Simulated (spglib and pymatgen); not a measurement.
# NaCd$_{3}$ structure problem

```
CELL_PARAMETERS angstrom
     -2.46461     2.46461     3.63910
      2.46461    -2.46461     3.63910
      2.46461     2.46461    -3.63910
ATOMIC_POSITIONS crystal
  Na 0.00000 0.00000 0.00000
  Cd 0.75000 0.25000 0.50000
  Cd 0.25000 0.75000 0.50000
  Cd 0.50000 0.50000 0.00000
```

Q: Compute the reciprocal basis b1, b2, b3 (a_i·b_j = 2π δ_ij).

A: rows in 1/Å:
```
0.0000  1.2747  0.8633
1.2747  0.0000  0.8633
1.2747  1.2747  0.0000
```

Zone volume 2.805 Å⁻³.

Q: Reduce the Γ-centred 14×14×14 Monkhorst–Pack mesh by symmetry and time reversal: how many points are left?

A: 244 of 2744.

Coordinates from mp-1186127 of the Materials Project (computed, not measured). (spglib and pymatgen; tolerance 0.01 Å.)
